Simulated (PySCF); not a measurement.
Gas-phase reaction: 2 (CH₃)₃SiOH + Si₂O₂ ⇌ 2 Si₂H₆ + 2 CO₂ + C₄H₈ (cis-2-butene)

Computed with PySCF and rigid-rotor harmonic-oscillator thermochemistry at 1 bar. † marks an energy on the PBE0/def2-TZVP geometry and frequencies; other levels use their own. MP2 freezes the core. 6-31G* has spherical d functions here. All species are closed-shell singlets. Si₂O₂: computed as isolated molecules; such fragments, hydroxides, amides, oligomers or adducts are transient or little studied in the gas. MP2 isn't extrapolated to the basis-set limit.

```json
[
 {"level": "HF/6-31G*", "ΔH°(298 K), kJ": "…"},
 {"level": "HF/def2-TZVP†", "ΔH°(298 K), kJ": "595"},
 {"level": "MP2/def2-SVP†", "ΔH°(298 K), kJ": "…"},
 {"level": "MP2/def2-TZVPP†", "ΔH°(298 K), kJ": "743"},
 {"level": "PBE0/def2-SVP†", "ΔH°(298 K), kJ": "531"},
 {"level": "LDA/def2-TZVP†", "ΔH°(298 K), kJ": "…"}
]
```

Q: What belongs in the gaps?

A: 
- HF/6-31G*, ΔH°(298 K), kJ: 517
- MP2/def2-SVP†, ΔH°(298 K), kJ: 521
- LDA/def2-TZVP†, ΔH°(298 K), kJ: 737
